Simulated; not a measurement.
DFT, PBE, plane waves, the program's default PAW files: H4BrN (from the phase in space group 215, mp-36248) (H4NBr), 6 atoms. Basis and mesh were picked for this test and aren't claimed converged.

```
Item                                                      Value
------------------------------  -------------------------------
cell                            4.00, 4.00, 4.00 Å; 90, 90, 90°
task                                               single point
k mesh                                                    6×6×6
hamiltonian.xc                                              pbe
kind of files                                               paw
scf.occupations.method                              fermi_dirac
scf.occupations.width                                   0.05 eV
output.forces                                              true
binding of workers (--pin)                                  off
k-point pools (--kpoint-pools)                                1
memory maximum (--max-ram)                                 8GiB
accuracy                                       medium (default)
basis.precision                                  auto (default)
basis.xc_grid                                       2 (default)
scf.eigensolver.kind                             auto (default)
scf.mixing.algorithm                             auto (default)
scf.mixing.preconditioner                        auto (default)
scf.convergence.dr2_threshold                   1e-07 (default)
scf.lower_state_search                          light (default)
k-points after symmetry                                      20
bands at the start                                           14
electrons                                                    16
plane waves at Γ                                           1237
cutoff (eV)                                                 420
FFT grid                                               27×27×27
symmetry operations                                          24
```

One run each. The counts of a restarted run leave out the earlier run.

All on 4 threads. Base settings, kept where nothing else is said: earlier_run = none (default) (scf.initial_density.chi_scale, scf.initial_density.normalization, checkpoint.read, checkpoint.density_extrapolation, kpoints.initial_grid not set). The settings tried:
- scf.initial_density.chi_scale = 0.1
- scf.initial_density.chi_scale = 0, scf.initial_density.normalization = cell
- checkpoint.read = first.ck, earlier_run = first_atom_moved_ang=0 orbitals_saved=true scf.convergence.dr2_threshold=0.001
- checkpoint.read = first.ck, earlier_run = first_atom_moved_ang=0 orbitals_saved=false scf.convergence.dr2_threshold=0.001
- checkpoint.read = first.ck, earlier_run = first_atom_moved_ang=0.03 orbitals_saved=false
- checkpoint.read = first.ck, earlier_run = first_atom_moved_ang=0 orbitals_saved=false hamiltonian.xc=lda
- checkpoint.read = first.ck, earlier_run = first_atom_moved_ang=0 orbitals_saved=false kpoints.mp_grid.grid=3×3×3
- checkpoint.read = first.ck, earlier_run = first_atom_moved_ang=0.1 orbitals_saved=false
- kpoints.initial_grid = auto
- the base settings
- checkpoint.read = first.ck, earlier_run = first_atom_moved_ang=0.3 orbitals_saved=false
- checkpoint.read = first.ck, earlier_run = first_atom_moved_ang=0.1 orbitals_saved=false, checkpoint.density_extrapolation = follow_atoms
- checkpoint.read = first.ck, earlier_run = first_atom_moved_ang=0.03 orbitals_saved=true, checkpoint.density_extrapolation = none
- checkpoint.read = first.ck, earlier_run = first_atom_moved_ang=0.1 orbitals_saved=false, checkpoint.density_extrapolation = none

Which settings need the fewest SCF iterations (all cycles of the run, searches included), which the most, and do any fail to converge?

Fewest SCF iterations (all cycles of the run, searches included), with those close behind: checkpoint.read = first.ck, earlier_run = first_atom_moved_ang=0 orbitals_saved=false scf.convergence.dr2_threshold=0.001 (2); checkpoint.read = first.ck, earlier_run = first_atom_moved_ang=0 orbitals_saved=true scf.convergence.dr2_threshold=0.001 (2); checkpoint.read = first.ck, earlier_run = first_atom_moved_ang=0.03 orbitals_saved=false (5); checkpoint.read = first.ck, earlier_run = first_atom_moved_ang=0.03 orbitals_saved=true, checkpoint.density_extrapolation = none (5); checkpoint.read = first.ck, earlier_run = first_atom_moved_ang=0 orbitals_saved=false kpoints.mp_grid.grid=3×3×3 (5). Most among those that reach the base run's result: kpoints.initial_grid = auto (11); scf.initial_density.chi_scale = 0, scf.initial_density.normalization = cell (8); scf.initial_density.chi_scale = 0.1 (8). All converged.

```csv
setting,"SCF iterations (all cycles of the run, searches included)",applications of H to a band,end
"checkpoint.read = first.ck, earlier_run = first_atom_moved_ang=0 orbitals_saved=false scf.convergence.dr2_threshold=0.001",2,3698,converged
"checkpoint.read = first.ck, earlier_run = first_atom_moved_ang=0 orbitals_saved=true scf.convergence.dr2_threshold=0.001",2,2325,converged
"checkpoint.read = first.ck, earlier_run = first_atom_moved_ang=0.03 orbitals_saved=false",5,4663,converged
"checkpoint.read = first.ck, earlier_run = first_atom_moved_ang=0.03 orbitals_saved=true, checkpoint.density_extrapolation = none",5,4243,converged
"checkpoint.read = first.ck, earlier_run = first_atom_moved_ang=0 orbitals_saved=false kpoints.mp_grid.grid=3×3×3",5,4932,converged
the base settings,6,4757,converged
"checkpoint.read = first.ck, earlier_run = first_atom_moved_ang=0.1 orbitals_saved=false",6,4960,converged
"checkpoint.read = first.ck, earlier_run = first_atom_moved_ang=0.1 orbitals_saved=false, checkpoint.density_extrapolation = none",6,5138,converged
"checkpoint.read = first.ck, earlier_run = first_atom_moved_ang=0.1 orbitals_saved=false, checkpoint.density_extrapolation = follow_atoms",6,4960,converged
"checkpoint.read = first.ck, earlier_run = first_atom_moved_ang=0 orbitals_saved=false hamiltonian.xc=lda",6,4911,converged
"checkpoint.read = first.ck, earlier_run = first_atom_moved_ang=0.3 orbitals_saved=false",7,5251,converged
scf.initial_density.chi_scale = 0.1,8,5770,converged
"scf.initial_density.chi_scale = 0, scf.initial_density.normalization = cell",8,6857,converged
kpoints.initial_grid = auto,11,5794,converged
```

Keys are those of the program.
